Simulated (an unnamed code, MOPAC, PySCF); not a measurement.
Isomers of H4Si2: 1 is [SiH2]=[SiH2], 2 is [SiH][SiH3]; one conformer of each (the lowest of an xTB search), B3LYP-D3(BJ)/def2-TZVP minima.
Isomer 1 (charge 0, multiplicity 1, Z-matrix in Å and degrees):
```
Si
H 1 1.4783
H 1 1.4783 2 112.59
Si 1 2.1589 2 119.23 3 -146.99
H 4 1.4783 1 119.23 2 -35.19
H 4 1.4783 5 112.59 1 146.99
```
Isomer 2 (charge 0, multiplicity 1):
```xyz
6

Si     1.6749    -0.7839    -0.3982
Si    -0.5832    -0.0484    -0.0726
H      2.1351     0.4154     0.4211
H     -0.7407     1.3264    -0.6232
H     -0.8803     0.0040     1.3858
H     -1.6058    -0.9135    -0.7130
```

| level | electronic energy of isomer 2 less that of isomer 1 (kcal/mol) | minus CCSD(T)/CBS(cc-pV(T+d)Z, cc-pV(Q+d)Z) | cost |
|---|---|---|---|
| AM1 | 22.07 | 14.39 | - |
| PM3 | 9.42 | 1.74 | - |
| PM7 | 32.64 | 24.95 | - |
| HF/3-21G | 0.64 | -7.05 | - |
| HF/6-31G* | -2.31 | -10.00 | - |
| HF/cc-pV(D+d)Z | -1.73 | -9.42 | - |
| HF/cc-pV(T+d)Z | -1.37 | -9.06 | - |
| B3LYP/6-311+G** | 6.12 | -1.57 | - |
| PBE0/def2-TZVPP | 7.80 | 0.12 | ×2 |
| PBE0-D3(BJ)/def2-TZVPP | 7.98 | 0.29 | ×2 |
| CAM-B3LYP-D4/def2-TZVPP | 4.88 | -2.81 | ×2 |
| MP2/cc-pV(D+d)Z | 7.04 | -0.64 | - |
| CCSD(T)/cc-pV(T+d)Z | 6.61 | -1.07 | ×7 |
| CCSD(T)/CBS(cc-pV(T+d)Z, cc-pV(Q+d)Z) | 7.69 | 0.00 | ×400* |

 The comparison column counts from a level with limits of its own.

The rows run from -2.31 (HF/6-31G*) to 32.64 kcal/mol (PM7). The dispersion term adds 0.17 in PBE0-D3(BJ).

No zero-point or thermal terms.

Cores are frozen in the correlated methods. CBS: X⁻³ extrapolation of the correlation energy, Hartree–Fock from the larger set. Rows in 3-21G, 6-311+G**, 6-31G* carry no dispersion term and start afresh at each structure (6-31G* with six Cartesian d functions). The state reached by AM1, PM3, PM7 isn't checked; PM7 holds dispersion and hydrogen-bond terms.

Programs: unnamed code; MOPAC for AM1, PM3, PM7 (differences of heats of formation); PySCF for 3-21G rows, 6-311+G** rows, 6-31G* rows, the dispersion terms. Values without a source in brackets are computed.

Costs are rough ratios of core time to PBE/def2-TZVPP (about 2.1 s over the structures, on one shared machine); a dash marks a level with no comparable run of its own. A star marks coupled-cluster runs past 200 virtual orbitals, where the program's memory plan changes under this machine's limit, so their costs aren't comparable with smaller runs.
